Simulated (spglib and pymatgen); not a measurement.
Space group P2₁/c (No. 14); a = 7.390 Å, b = 18.034 Å, c = 7.221 Å, α = γ = 90.00°, β = 118.97°

| atom | site | symmetry | x | y | z |
|---|---|---|---|---|---|
| Cs | 4e | 1 | 0.2286 | 0.5076 | 0.2688 |
| Cs | 4e | 1 | 0.2184 | 0.3078 | 0.2637 |
| Cs | 4e | 1 | 0.7541 | 0.2141 | 0.2104 |
| Cs | 4e | 1 | 0.3603 | 0.0829 | 0.3538 |
| Fe | 4e | 1 | 0.1384 | 0.9052 | 0.1385 |
| O | 2a | -1 | 0.0000 | 0.0000 | 0.0000 |
| O | 4e | 1 | 0.5967 | 0.4017 | 0.3382 |
| O | 4e | 1 | 0.0289 | 0.1729 | 0.0398 |
| O | 4e | 1 | 0.8484 | 0.3947 | 0.0950 |

Task: How many optical modes are there at Γ, of which symmetry, and which show in IR and Raman spectra?

Result: Point group 2/m, 34 atoms in the primitive cell, 102 modes. Γ = 24Ag + 24Bg + 27Au + 27Bu. Acoustic: Au + 2Bu. IR active: 26Au + 25Bu. Raman active: 24Ag + 24Bg. Silent: none. (Labels as in phonopy's character tables, standard setting.)

Task: Can this crystal be polar, piezoelectric or chiral, and how many independent tensor components has it?

Result: 
| Property | Result |
|---|---|
| Point group | 2/m |
| Centre of inversion | yes |
| Chiral (Sohncke) group | no |
| Spontaneous polarisation | forbidden |
| Dielectric tensor | 4 independent; non-zero ε11, ε22, ε33, ε13 |
| Piezoelectric tensor | all zero |
| Elastic tensor | 13 independent; non-zero C11, C12, C13, C15, C22, C23, C25, C33, C35, C44, C46, C55, C66 |

(Cartesian frame: b along y, a along x; Voigt indices.)

Coordinates from mp-1198676 of the Materials Project (computed, not measured). (spglib and pymatgen; tolerance 0.01 Å.)
